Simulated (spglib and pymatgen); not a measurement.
**Ca₆MnN₅ in P6₃/mcm**

Space group P6₃/mcm (No. 193); a = 6.206 Å, b = 6.206 Å, c = 12.295 Å, α = 90.00°, β = 90.00°, γ = 120.00°

| atom | site | symmetry | x | y | z |
|---|---|---|---|---|---|
| Ca | 12k | ..m | 0.3947 | 0.3947 | 0.1189 |
| Mn | 2a | -62m | 0.0000 | 0.0000 | 0.2500 |
| N | 6g | m2m | 0.2860 | 0.2860 | 0.7500 |
| N | 4d | 3.2 | 0.3333 | 0.6667 | 0.0000 |

Question: Generate every atomic position in the conventional cell.

Answer: 24 atoms, in fractional coordinates:

```json
[
 {"atom": "Ca", "x": "0.0000", "y": "0.3947", "z": "0.6189"},
 {"atom": "Ca", "x": "0.0000", "y": "0.3947", "z": "0.8811"},
 {"atom": "Ca", "x": "0.0000", "y": "0.6053", "z": "0.1189"},
 {"atom": "Ca", "x": "0.0000", "y": "0.6053", "z": "0.3811"},
 {"atom": "Ca", "x": "0.3947", "y": "0.0000", "z": "0.6189"},
 {"atom": "Ca", "x": "0.3947", "y": "0.0000", "z": "0.8811"},
 {"atom": "Ca", "x": "0.3947", "y": "0.3947", "z": "0.1189"},
 {"atom": "Ca", "x": "0.3947", "y": "0.3947", "z": "0.3811"},
 {"atom": "Ca", "x": "0.6053", "y": "0.0000", "z": "0.1189"},
 {"atom": "Ca", "x": "0.6053", "y": "0.0000", "z": "0.3811"},
 {"atom": "Ca", "x": "0.6053", "y": "0.6053", "z": "0.6189"},
 {"atom": "Ca", "x": "0.6053", "y": "0.6053", "z": "0.8811"},
 {"atom": "Mn", "x": "0.0000", "y": "0.0000", "z": "0.2500"},
 {"atom": "Mn", "x": "0.0000", "y": "0.0000", "z": "0.7500"},
 {"atom": "N", "x": "0.0000", "y": "0.2860", "z": "0.2500"},
 {"atom": "N", "x": "0.0000", "y": "0.7140", "z": "0.7500"},
 {"atom": "N", "x": "0.2860", "y": "0.0000", "z": "0.2500"},
 {"atom": "N", "x": "0.2860", "y": "0.2860", "z": "0.7500"},
 {"atom": "N", "x": "0.7140", "y": "0.0000", "z": "0.7500"},
 {"atom": "N", "x": "0.7140", "y": "0.7140", "z": "0.2500"},
 {"atom": "N", "x": "0.3333", "y": "0.6667", "z": "0.0000"},
 {"atom": "N", "x": "0.3333", "y": "0.6667", "z": "0.5000"},
 {"atom": "N", "x": "0.6667", "y": "0.3333", "z": "0.0000"},
 {"atom": "N", "x": "0.6667", "y": "0.3333", "z": "0.5000"}
]
```

The structure is the DFT-relaxed one (GGA, GGA+U or r2SCAN) of Materials Project entry mp-17577. Analysis: spglib and pymatgen, 0.01 Å.
